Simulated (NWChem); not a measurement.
Molecule: C2H4OS; SMILES CSC=O

```xyz
8

C      1.1142     1.1376     0.1038
S     -0.6132     0.6411     0.3767
C     -0.5190    -1.0719    -0.1129
O      0.4669    -1.6591    -0.5062
H      1.6512     0.2405    -0.2678
H      1.1551     1.9479    -0.6477
H      1.5577     1.4831     1.0561
H     -1.5303    -1.5504    -0.0044
```
Atoms are numbered in this order, from 1.

Computed with NWChem. Pople sets run with spherical d functions. All runs use the structure optimised with PBE-D3(BJ)/def2-SVP. Core excitations by TDA in a window of 1s orbitals, non-relativistic and unshifted: absolute energies depend strongly on the exact-exchange share.

For level S K edge, PBE/6-311G**:

```yaml
first 1s excitation (eV): 2394.5
dipole_oscillator_strength_of_the_first: 0.0012
first state with f > 0.002 (eV): 2395.7
dipole_oscillator_strength_of_that_state: 0.0022
```

**Question.** How do the values read with level O K edge, B3LYP/6-311G** instead?

**Answer.** 
- first 1s excitation (eV) = 517.0
- dipole oscillator strength of the first = 0.0363
- first state with f > 0.002 (eV) = 517.0
- dipole oscillator strength of that state = 0.0363
